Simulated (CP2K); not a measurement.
# Convergence study of the cutoff of the density grid for TiO2 (Cmm2, 6 atoms in the cell)

```
TiO2
1.0
    4.57623     0.00000     0.00000
    0.00000     4.57623     0.00000
    0.00000     0.00000     2.95112
Ti O
2 4
Direct
  0.00000   0.00000   0.01694
  0.50000   0.50000   0.50000
  0.30500   0.30500   0.00000
  0.80500   0.19500   0.50000
  0.19500   0.80500   0.50000
  0.69500   0.69500   0.00000
```

Method: PBE, GPW, DZVP-MOLOPT-SR-GTH basis, GTH-PBE potentials (GTH_POTENTIALS) run with CP2K.

Base settings: CUTOFF = 600 Ry; REL_CUTOFF = 50 Ry; SMEAR/METHOD = FERMI_DIRAC; ELECTRONIC_TEMPERATURE = 580.23 K; KPOINTS/SCHEME = MONKHORST-PACK 2 2 3; GAMMA_CENTERED = T; XC_FUNCTIONAL = PBE; Ti/BASIS_SET = DZVP-MOLOPT-SR-GTH-q12; Ti/POTENTIAL = GTH-PBE-q12; O/BASIS_SET = DZVP-MOLOPT-SR-GTH-q6.

The mesh stays at the base's, so the ladder's end is converged at best in this setting alone.

Only quantities that move along the ladder and can be compared are tabulated; the gap is left out on so coarse a mesh.

The starting cell has typed, rounded lattice constants, without a prior relaxation at this level. Its lattice was rescaled by up to half a per cent. One atom was moved a little off its site on purpose. Values carry the incompleteness of an atom-centred basis. In the base run, with a pressure of about 8 GPa the cell is away from its equilibrium volume at this level. The mesh is very coarse (it stands for a supercell whose shortest vector is 9 Å): a converged loop gives no converged values here.

```csv
CUTOFF,free energy less the last step's (meV/atom),pressure (GPa),largest difference of a force vector from the last step's (eV/Å)
210 Ry,-7.20,8.87,0.301
240 Ry,-11.89,9.11,0.519
270 Ry,-8.07,8.85,0.525
300 Ry,0.32,8.39,0.099
360 Ry,0.77,8.39,0.035
420 Ry,-0.54,8.42,0.162
480 Ry,0.48,8.38,0.014
540 Ry,1.35,8.37,0.015
660 Ry,-0.60,8.42,0.021
720 Ry,-0.22,8.40,0.038
810 Ry,0.14,8.38,0.014
900 Ry,-0.02,8.39,0.003
1050 Ry,0.05,8.39,0.002
1200 Ry,0.03,8.39,0.003
1440 Ry,0.00,8.39,0.000
```

Coarsest CUTOFF that holds the forces within 0.01 eV/Å of the last step, with all finer ones: 900 Ry; the step before is off by 0.014 eV/Å.

Coarsest CUTOFF that holds the pressure within 0.05 GPa of the last step, with all finer ones: 300 Ry; the step before is off by 0.46 GPa.

Coarsest CUTOFF that holds the free energy within 5 meV/atom of the last step, with all finer ones: 300 Ry; the step before is off by 8.1 meV/atom.

Left out of this page: 1 run of the series outside the window shown, repeating another row's setting, or not comparable.
